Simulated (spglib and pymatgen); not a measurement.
Space group Pnma (No. 62); a = 7.2720 Å, b = 7.2119 Å, c = 10.2547 Å, α = β = γ = 90.00°

```
atom  site  symmetry       x       y       z
----  ----  --------  ------  ------  ------
Cs      4c       .m.  0.0147  0.2500  0.6275
Al      4a        -1  0.0000  0.0000  0.0000
Zn      4c       .m.  0.2215  0.2500  0.2618
F       8d         1  0.2959  0.0542  0.4045
F       4c       .m.  0.0369  0.2500  0.9612
F       8d         1  0.1421  0.0220  0.1448
F       4c       .m.  0.4626  0.2500  0.1683
```

Problem. How many optical modes are there at Γ, of which symmetry, and which show in IR and Raman spectra?

Solution. Point group mmm, 36 atoms in the primitive cell, 108 modes. Γ = 14Ag + 10B1g + 14B2g + 10B3g + 13Au + 17B1u + 13B2u + 17B3u. Acoustic: B1u + B2u + B3u. IR active: 16B1u + 12B2u + 16B3u. Raman active: 14Ag + 10B1g + 14B2g + 10B3g. Silent: 13Au. (Labels as in phonopy's character tables, standard setting.)

The structure is the DFT-relaxed one (GGA, GGA+U or r2SCAN) of Materials Project entry mp-1213699. By spglib and pymatgen, symprec 0.01 Å.
